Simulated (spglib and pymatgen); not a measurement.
# KNdPdO3 in C2/m

Space group C2/m (No. 12); a = 13.366 Å, b = 3.975 Å, c = 7.574 Å, α = γ = 90.00°, β = 104.93°

| atom | site | symmetry | x | y | z |
|---|---|---|---|---|---|
| K | 4i | m | 0.3563 | 0.0000 | 0.4350 |
| Nd | 4i | m | 0.1495 | 0.5000 | 0.0785 |
| Pd | 4i | m | 0.0068 | 0.0000 | 0.7724 |
| O | 4i | m | 0.1524 | 0.0000 | 0.2782 |
| O | 4i | m | 0.4933 | 0.0000 | 0.1884 |
| O | 4i | m | 0.3309 | 0.5000 | 0.1328 |

### Question
Generate every atomic position in the conventional cell.

### Answer
24 atoms, in fractional coordinates:

| atom | x | y | z |
|---|---|---|---|
| K | 0.1437 | 0.5000 | 0.5650 |
| K | 0.3563 | 0.0000 | 0.4350 |
| K | 0.6437 | 0.0000 | 0.5650 |
| K | 0.8563 | 0.5000 | 0.4350 |
| Nd | 0.1495 | 0.5000 | 0.0785 |
| Nd | 0.3505 | 0.0000 | 0.9215 |
| Nd | 0.6495 | 0.0000 | 0.0785 |
| Nd | 0.8505 | 0.5000 | 0.9215 |
| Pd | 0.0068 | 0.0000 | 0.7724 |
| Pd | 0.4932 | 0.5000 | 0.2276 |
| Pd | 0.5068 | 0.5000 | 0.7724 |
| Pd | 0.9932 | 0.0000 | 0.2276 |
| O | 0.1524 | 0.0000 | 0.2782 |
| O | 0.3476 | 0.5000 | 0.7218 |
| O | 0.6524 | 0.5000 | 0.2782 |
| O | 0.8476 | 0.0000 | 0.7218 |
| O | 0.0067 | 0.5000 | 0.8116 |
| O | 0.4933 | 0.0000 | 0.1884 |
| O | 0.5067 | 0.0000 | 0.8116 |
| O | 0.9933 | 0.5000 | 0.1884 |
| O | 0.1691 | 0.0000 | 0.8672 |
| O | 0.3309 | 0.5000 | 0.1328 |
| O | 0.6691 | 0.5000 | 0.8672 |
| O | 0.8309 | 0.0000 | 0.1328 |

Structure: Materials Project mp-558831, relaxed with DFT. (spglib and pymatgen; tolerance 0.01 Å.)
